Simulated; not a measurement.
Output of an unnamed-code run (abridged):

```
WARN basis.ecutwfc = 420 eV, the default
WARN dft: RAYON_NUM_THREADS=1 ignored (pool sized by the plan → 1); use --threads N
Pseudopotentials: kind: paw
Pseudopotential: Sr, paw, valence charge 10
Pseudopotential: Mn, paw, valence charge 15
Crystal: 4 atoms, lattice volume = 154.747 Å³
Basis set: ecut = 420 eV, 2969 PW (Γ), exchange–correlation on 72×72×72 points (8 copies of the dense FFT grid, shifted against one another)
Bands: 30, of which v1, the nominal top of the filled ones, is band 23 counted from 1 (22 counted from 0)
Symmetry: 1 space group operations
Space group: P1 (ITA 1), of the structure as read, at distance tolerance 5.4e-5 Å
Magnetic group: BNS 1.1 (UNI 1), of the structure as read, at distance tolerance 5.4e-5 Å
k-points: 36 of 64 (time reversal used)
Initial density: superposition of atomic densities (chi_scale 0.1, normalization cell, long waves kept (reshape's long-wave potential 0.00 eV rms))
Starting moments: Σ|m| = 4 μB on 1 of 4 sites
Initial wavefunctions: pseudopotential atomic-orbital guess
Eigensolver: davidson
Functional: x = pbe(κ = 0.804, μ = 0.2195149727645171), c = pbe(β = 0.06672455060314922)
SCF iter   1: F=—  HF=-14530.043626 eV  |F-HF|=—  |Δ(HF+E_count)|=         —  Δρ=2.78e-2 (↑6.73e-3 ↓2.78e-2)  dr2=2.82e0  dr2_m=3.20e-1  M=4.677 μB ∫|m|=4.937 μB  β_m=0.30  ethr=3.10e-3  ⟨swp⟩=8.1  Hψ=10871  notcnv=0
Mixer restart at iter 1: flushing history
all-band conjugate gradients solve this SCF's bands
preconditioner: auto → Kerker (q_TF=auto, 2.221 Å⁻¹)
spin=Collinear: Kerker preconditioning applied to the charge; magnetization (m = ρ↑ − ρ↓) channel mixes plain (no charge-response kernel on spin).
SCF iter   2: F=—  HF=-14529.679291 eV  |F-HF|=—  |Δ(HF+E_count)|=   3.64e-1  Δρ=1.70e-2 (↑1.41e-2 ↓1.70e-2)  dr2=8.98e-1  dr2_m=2.93e-1  M=4.673 μB ∫|m|=4.975 μB  β_m=0.50  ethr=3.10e-3  ⟨swp⟩=2.2  Hψ=3496  notcnv=0  defer=4
SCF iter   3: F=—  HF=-14529.576255 eV  |F-HF|=—  |Δ(HF+E_count)|=   1.03e-1  Δρ=3.12e-3 (↑2.53e-3 ↓3.12e-3)  dr2=1.23e-1  dr2_m=3.80e-3  M=4.606 μB ∫|m|=4.970 μB  β_m=0.52  ethr=2.00e-3  ⟨swp⟩=1.9  Hψ=2764  notcnv=0  defer=3
SCF iter   4: F=—  HF=-14529.599523 eV  |F-HF|=—  |Δ(HF+E_count)|=   2.33e-2  Δρ=4.43e-3 (↑1.04e-3 ↓4.43e-3)  dr2=3.04e-2  dr2_m=7.85e-3  M=4.515 μB ∫|m|=4.932 μB  β_m=0.76  ethr=2.74e-4  ⟨swp⟩=1.9  Hψ=2541  notcnv=0  defer=4
SCF iter   5: F=—  HF=-14529.633812 eV  |F-HF|=—  |Δ(HF+E_count)|=   3.43e-2  Δρ=7.45e-4 (↑7.45e-4 ↓6.82e-4)  dr2=4.51e-3  dr2_m=3.69e-4  M=4.463 μB ∫|m|=4.926 μB  β_m=0.74  ethr=6.76e-5  ⟨swp⟩=2.1  Hψ=3399  notcnv=0  defer=4
SCF iter   6: F=—  HF=-14529.635432 eV  |F-HF|=—  |Δ(HF+E_count)|=   1.62e-3  Δρ=4.17e-4 (↑3.61e-4 ↓4.17e-4)  dr2=8.35e-4  dr2_m=1.54e-4  M=4.437 μB ∫|m|=4.925 μB  β_m=0.87  ethr=1.00e-5  ⟨swp⟩=2.0  Hψ=2735  notcnv=0  defer=4
SCF iter   7: F=—  HF=-14529.635480 eV  |F-HF|=—  |Δ(HF+E_count)|=   4.86e-5  Δρ=1.08e-4 (↑9.76e-5 ↓1.08e-4)  dr2=7.57e-5  dr2_m=6.08e-7  M=4.428 μB ∫|m|=4.932 μB  β_m=0.94  ethr=1.86e-6  ⟨swp⟩=2.0  Hψ=2642  notcnv=0  defer=4
SCF iter   8: F=—  HF=-14529.528991 eV  |F-HF|=—  |Δ(HF+E_count)|=         —  Δρ=2.65e-3 (↑6.02e-4 ↓2.65e-3)  dr2=2.22e-2  dr2_m=2.72e-3  M=4.530 μB ∫|m|=4.999 μB  β_m=0.94  ethr=1.68e-7  ⟨swp⟩=2.0  Hψ=2818  notcnv=0  defer=4
Mixer restart at iter 8: flushing history
iteration 8: the input's own smearing fills from here on; a Gaussian of 0.27211386245988 eV has filled iterations ahead of it
SCF iter   9: F=—  HF=-14529.543972 eV  |F-HF|=—  |Δ(HF+E_count)|=   1.50e-2  S|Δr|=    0.00e0  Δρ=7.89e-3 (↑3.12e-3 ↓7.89e-3)  dr2=2.19e-1  dr2_m=9.51e-3  M=4.355 μB ∫|m|=4.857 μB  β_m=0.42  ethr=1.68e-7  ⟨swp⟩=4.0  Hψ=7126  notcnv=0  defer=4  recentre
SCF iter  10: F=—  HF=-14529.528647 eV  |F-HF|=—  |Δ(HF+E_count)|=   1.53e-2  S|Δr|=    0.00e0  Δρ=1.88e-3 (↑4.55e-4 ↓1.88e-3)  dr2=1.22e-2  dr2_m=1.12e-3  M=4.534 μB ∫|m|=4.998 μB  β_m=0.36  ethr=1.68e-7  ⟨swp⟩=4.0  Hψ=8176  notcnv=0  defer=1
SCF iter  11: F=—  HF=-14529.528080 eV  |F-HF|=—  |Δ(HF+E_count)|=   5.68e-4  S|Δr|=    0.00e0  Δρ=2.75e-4 (↑2.53e-4 ↓2.75e-4)  dr2=3.57e-4  dr2_m=6.26e-5  M=4.521 μB ∫|m|=4.982 μB  β_m=0.62  ethr=1.68e-7  ⟨swp⟩=3.1  Hψ=4431  notcnv=0  defer=1
SCF iter  12: F=—  HF=-14529.528323 eV  |F-HF|=—  |Δ(HF+E_count)|=   2.43e-4  S|Δr|=    0.00e0  Δρ=4.18e-4 (↑2.89e-5 ↓4.18e-4)  dr2=4.34e-4  dr2_m=6.75e-5  M=4.541 μB ∫|m|=4.987 μB  β_m=0.62  ethr=1.68e-7  ⟨swp⟩=2.8  Hψ=4164  notcnv=0  defer=1
SCF iter  13: F=—  HF=-14529.528313 eV  |F-HF|=—  |Δ(HF+E_count)|=   1.03e-5  S|Δr|=    0.00e0  Δρ=3.93e-5 (↑3.93e-5 ↓2.74e-5)  dr2=2.56e-6  dr2_m=1.30e-6  M=4.554 μB ∫|m|=4.994 μB  β_m=0.81  ethr=1.68e-7  ⟨swp⟩=2.0  Hψ=2747  notcnv=0  defer=1
SCF iter  14: F=—  HF=-14529.528320 eV  |F-HF|=—  |Δ(HF+E_count)|=   7.34e-6  S|Δr|=    0.00e0  Δρ=1.82e-5 (↑1.82e-5 ↓1.73e-5)  dr2=6.65e-7  dr2_m=4.03e-7  M=4.558 μB ∫|m|=4.995 μB  β_m=0.90  ethr=5.70e-9  ⟨swp⟩=3.7  Hψ=4394  notcnv=0  defer=1
SCF iter  15: F=—  HF=-14529.528324 eV  |F-HF|=—  |Δ(HF+E_count)|=   4.31e-6  S|Δr|=    0.00e0  Δρ=9.31e-6 (↑5.24e-6 ↓9.31e-6)  dr2=2.80e-7  dr2_m=4.94e-8  M=4.563 μB ∫|m|=4.997 μB  β_m=0.95  ethr=1.48e-9  ⟨swp⟩=3.1  Hψ=3835  notcnv=0  defer=1
SCF iter  16: F=-14529.528325 eV  HF=-14529.528325 eV  |F-HF|=9.92e-9  |Δ(HF+E_count)|=   6.10e-7  S|Δr|=    0.00e0  Δρ=1.82e-6 (↑1.82e-6 ↓1.79e-6)  dr2=9.45e-9  dr2_m=2.84e-9  M=4.565 μB ∫|m|=4.998 μB  ethr=2.22e-10  ⟨swp⟩=5.1  Hψ=10741  notcnv=0
SCF 1 converged in 16 iterations: F = -14529.528325 eV  dr2 = 9.45e-9
Stability not checked (fill_not_monotonic)
SCF converged after 16 iterations
Magnetization: 4.5651 μB (24.7825 up, 20.2175 down)
Absolute magnetization: 4.9971 μB (∫|ρ↑−ρ↓|, with the PAW one-centre terms)
Spin contamination: 0.3307 ħ² per cell (⟨S²⟩ above its minimum at these occupations)
Per-site moments (μB) at R_I (Å): [(-0.013593025134393137, 1.4797631450603235), (-0.014772111364530867, 1.469232819789856), (-0.014302606716972394, 1.469232819789856), (4.503539175662087, 1.4797631450603235)]
Free energy (F): -14529.528325 eV
Harris-Foulkes:  -14529.528325 eV  (|F-HF|=9.92e-9)
Internal energy: -14529.538760 eV  (E = F + TS)
E sigma→0 (E₀):  -14529.530934 eV
Entropy (-TS):   0.010435 eV (2.609 meV/atom)
Fermi energy:    6.952102 eV
--- Per-component energies (eV) ---
  E_band       = -706.429250
  E_kinetic    = 1026.777016
  E_local      = -4931.756886  (includes V_loc(G=0)·N_el)
  E_nonlocal   = 860.015490
  E_hartree    = 1694.734659
  E_xc         = -626.076379
  E_vxc        = -621.511675  (∫ρ·V_xc dr)
  E_paw        = -9389.945594  (= ΣΔE_a)
  E_vpaw       = -429.426891  (= ΣTr[D̂ρ^β])
  E_aug_tail   = -0.000013  (compensation charges beyond the density's cutoff)
  E_ewald      = -3163.287053
  E_smearing   = 0.010435  (= −TS)
  E_closure    = 0.000000  (closes the sum)
  Σ components = -14529.528325   (vs F -14529.528325, Δ=0.00e0)
--- Forces (eV/Å), atoms counted from 1 ---
  atom   1  Sr     0.05886754     0.11408250    -0.17598344
  atom   2  Sr    -0.17100586     0.47039878     0.01091425
  atom   3  Sr     0.18153355    -0.67282249     0.07848832
  atom   4  Mn    -0.06939568     0.08834102     0.08658056
  max |Σ_I F_I| component: 4.54e-7 eV/Å
--- Stress (GPa, compression-positive) ---
        1.224970       0.251752      -0.163567
        0.251752       1.310499      -0.049031
       -0.163567      -0.049031       1.682464
  P = ⅓ Tr σ = 1.4060 GPa (14.060 kbar)
  The stress holds the Pulay correction. Without it, at fixed plane waves, as pw.x and ABINIT print it: P = 1.3966 GPa
--- Band table (eV; the first three rows and the last of 72) ---
  k-point 0 ↑: bands = ["-75.0143", "-43.7547", "-43.7491", "-43.7452", "-29.1464", "-29.0776", "-29.0681", "-11.3915", "-11.3551", "-11.3515", "-11.0835", "-11.0745", "-11.0638", "-10.9535", "-10.9517", "-10.9382", "2.4509", "3.7797", "3.7804", [...]
  k-point 1 ↑: bands = ["-75.0143", "-43.7547", "-43.7491", "-43.7452", "-29.1365", "-29.0876", "-29.0679", "-11.3700", "-11.3276", "-11.2991", "-11.1337", "-11.0827", "-11.0426", "-11.0099", "-10.9655", "-10.9551", "2.8485", "3.8075", "3.8112", [...]
  k-point 2 ↑: bands = ["-75.0143", "-43.7547", "-43.7491", "-43.7452", "-29.1164", "-29.1078", "-29.0677", "-11.3415", "-11.2818", "-11.2162", "-11.1620", "-11.1431", "-11.0932", "-11.0187", "-10.9842", "-10.9685", "3.5342", "3.8167", "3.8466", [...]
  k-point 35 ↓: bands = ["-70.5568", "-39.3748", "-39.3720", "-39.3684", "-29.1121", "-29.1035", "-29.0889", "-11.5396", "-11.3431", "-11.3147", "-11.3121", "-10.9836", "-10.9750", "-10.9568", "-10.9463", "-10.9457", "4.8721", "5.9724", "5.9782", [...]
```

The structure:

```
CELL_PARAMETERS angstrom
      5.36876     0.00000     0.00000
      0.00000     5.36876     0.00000
      0.00000     0.00000     5.36876
ATOMIC_POSITIONS crystal
  Sr 0.99570 0.51577 0.51884
  Sr 0.52076 0.47112 0.00212
  Sr 0.47411 0.02337 0.48943
  Mn 0.00943 0.98975 0.98961
```
Moments meant for the start (each program seeds them in its own way; μB, in the order of the atoms Sr Sr Sr Mn): 0.0 0.0 0.0 4.0.

### Question
What input produced this log?

### Answer
Other spellings and defaults could give the same log, and not every line can be read from it. The input that was run (DFT, PBE, plane waves, default PAW files):

Input for the unnamed code:
```yaml
# Sr3Mn
crystal:
  lattice:
    - [5.368761, 0.000000, 0.000000]
    - [0.000000, 5.368761, 0.000000]
    - [0.000000, 0.000000, 5.368761]
  atoms:
    - { symbol: Sr, position: [-0.004296, 0.515768, 0.518843] }
    - { symbol: Sr, position: [0.520762, 0.471118, 0.002118] }
    - { symbol: Sr, position: [0.474108, 0.023365, 0.489432] }
    - { symbol: Mn, position: [0.009426, -0.010250, -0.010393], spin: 4.0 }
kpoints:
  mp_grid: { grid: [4, 4, 4] }
hamiltonian:
  xc: pbe
  pseudopotentials: { kind: paw }
magnetization:
  spin_polarized: true
scf:
  occupations: { method: methfessel_paxton, width: 0.02 Ry }
output:
  forces: true
  eigenvalues: true
  stress: true
```

The starting cell was generated: these elements placed on a structure prototype, without a prior relaxation; it need not be a known phase or ordering of this composition. Its atoms were displaced at random. With one magnetic atom in the cell only a parallel order is possible. The unnamed code's pressure includes its estimate of the finite-basis (Pulay) stress.

The unnamed code is a program for electronic structure.
